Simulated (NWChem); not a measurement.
# C$_{3}$H$_{7}$FSi; SMILES C=CC[SiH2]F

```xyz
12

Si    -0.4469    -0.9813    -0.0114
F      0.3333    -2.4113    -0.0681
C      0.8010     0.4051     0.2134
C      0.0802     1.6902     0.4675
C     -0.1777     2.6317    -0.4448
H     -1.1852    -0.8126    -1.2942
H     -1.3952    -1.0270     1.1381
H      1.4657     0.1410     1.0533
H      1.4214     0.4623    -0.6961
H     -0.3010     1.8342     1.4866
H      0.1743     2.5427    -1.4780
H     -0.7425     3.5312    -0.1875
```
Atoms are numbered in this order, from 1.

Results from NWChem. Coordinates come from a PBE0/def2-SVP optimisation. Not confirmed as a minimum by frequencies. B3LYP is NWChem's, with the RPA form of VWN correlation. Level: B3LYP/def2-SVP with SMD (1 M gas to 1 M solution), gas-phase geometry. Reactions with the solvent are ignored.

For solvent cyclohexanone:

- solvation free energy (kcal/mol) = -2.4
- cavity-dispersion-structure term (kcal/mol) = 0.7

Q: Estimate the same quantities for solvent water.

A: The solvation free energy (kcal/mol) is 1.1 and the cavity-dispersion-structure term (kcal/mol) is 4.3.
